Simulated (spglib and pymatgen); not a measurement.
```yaml
crystal:
  lattice:
    - [0.00000, 3.86661, 3.86661]
    - [3.86661, 0.00000, 3.86661]
    - [3.86661, 3.86661, 0.00000]
  atoms:
    - { symbol: La, position: [0.25000, 0.25000, 0.25000] }
    - { symbol: La, position: [0.00000, 0.00000, 0.00000] }
    - { symbol: Os, position: [0.62500, 0.12500, 0.62500] }
    - { symbol: Os, position: [0.62500, 0.62500, 0.62500] }
    - { symbol: Os, position: [0.12500, 0.62500, 0.62500] }
    - { symbol: Os, position: [0.62500, 0.62500, 0.12500] }
```

**Question.** Give the reciprocal lattice vectors (with 2π) and the volume of the Brillouin zone.

**Answer.** rows in 1/Å:
```
-0.8125   0.8125   0.8125
 0.8125  -0.8125   0.8125
 0.8125   0.8125  -0.8125
```

Zone volume 2.145 Å⁻³.

**Question.** How many irreducible k-points remain of a Γ-centred 5×5×5 mesh, with time reversal?

**Answer.** 10 of 125.

Coordinates from mp-1768 of the Materials Project (computed, not measured). Worked out with spglib and pymatgen to 0.01 Å.
